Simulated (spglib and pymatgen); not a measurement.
CrP2W: a form to analyse

The cell below is in an arbitrary setting: basis, origin, orientation and order of atoms are not standard.

```yaml
crystal:
  lattice:
    - [1.22666, -5.49608, -2.95085]
    - [0.77629, -8.44299, 2.35066]
    - [-3.16056, 6.70705, -3.51815]
  atoms:
    - { symbol: Cr, position: [0.09675, 0.45606, 0.63421] }
    - { symbol: Cr, position: [0.72691, 0.82590, 0.13421] }
    - { symbol: P, position: [0.52594, 0.52687, 0.93577] }
    - { symbol: P, position: [0.29133, 0.26148, 0.80306] }
    - { symbol: P, position: [0.19463, 0.35818, 0.30306] }
    - { symbol: P, position: [0.69460, 0.35821, 0.43577] }
    - { symbol: W, position: [0.73715, 0.31566, 0.11633] }
    - { symbol: W, position: [0.12227, 0.93054, 0.61633] }
```

Q: Reduce this cell to its standard setting and name the space group.

A: Orthorhombic, point group mm2, Pearson symbol oP8; the primitive cell holds 8 atoms. Sites, in one of the equivalent choices of origin:

Space group Pmc2₁ (No. 26); a = 3.1719 Å, b = 6.0822 Å, c = 5.5098 Å, α = β = γ = 90.00°

```json
[
 {"atom": "Cr", "site": "2b", "symmetry": "m..", "x": "0.5000", "y": "0.0651", "z": "0.9881"},
 {"atom": "P", "site": "2b", "symmetry": "m..", "x": "0.5000", "y": "0.2984", "z": "0.3193"},
 {"atom": "P", "site": "2a", "symmetry": "m..", "x": "0.0000", "y": "0.1657", "z": "0.6866"},
 {"atom": "W", "site": "2a", "symmetry": "m..", "x": "0.0000", "y": "0.4426", "z": "0.0060"}
]
```

Coordinates from mp-1226189 of the Materials Project (computed, not measured). Analysis: spglib and pymatgen, 0.01 Å.
